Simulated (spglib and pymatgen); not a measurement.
Cs$_{2}$HgI$_{4}$: monoclinic, a = 8.0654 Å, b = 8.4794 Å, c = 11.0587 Å, α = 90.00°, β = 109.97°, γ = 90.00°.

Q: Compute d for (-2 1 1) and (-2 1 3) and their interplanar angle.

A: d(-2 1 1) = 3.641 Å, d(-2 1 3) = 2.951 Å, angle between normals 34.6°; both lie in the zone [120].

Q: Give the spacings of the planes (1 -2 2) and (211) and the angle between them.

A: d(1 -2 2) = 2.802 Å, d(211) = 3.014 Å, angle between normals 66.5°; both lie in the zone [-4 3 5].

Q: Give the spacings of the planes (310) and (2 -2 3) and the angle between them.

A: d(310) = 2.422 Å, d(2 -2 3) = 1.959 Å, angle between normals 56.7°; both lie in the zone [3 -9 -8].

Structure: Materials Project mp-28421, relaxed with DFT. By spglib and pymatgen, symprec 0.01 Å.
